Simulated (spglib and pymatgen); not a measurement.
```yaml
crystal:
  lattice:
    - [-3.15261, 3.15261, 6.51670]
    - [3.15261, -3.15261, 6.51670]
    - [3.15261, 3.15261, -6.51670]
  atoms:
    - { symbol: Ba, position: [0.75000, 0.25000, 0.50000] }
    - { symbol: Ba, position: [0.25000, 0.75000, 0.50000] }
    - { symbol: Ba, position: [0.50000, 0.50000, 0.00000] }
    - { symbol: Sr, position: [0.00000, 0.00000, 0.00000] }
```

Problem. Give the reciprocal lattice vectors (with 2π) and the volume of the Brillouin zone.

Solution. rows in 1/Å:
```
0.0000  0.9965  0.4821
0.9965  0.0000  0.4821
0.9965  0.9965  0.0000
```

Zone volume 0.9574 Å⁻³.

Problem. How many irreducible k-points remain of a Γ-centred 8×8×8 mesh, with time reversal?

Solution. 59 of 512.

Coordinates from mp-1183345 of the Materials Project (computed, not measured). Analysis: spglib and pymatgen, 0.01 Å.
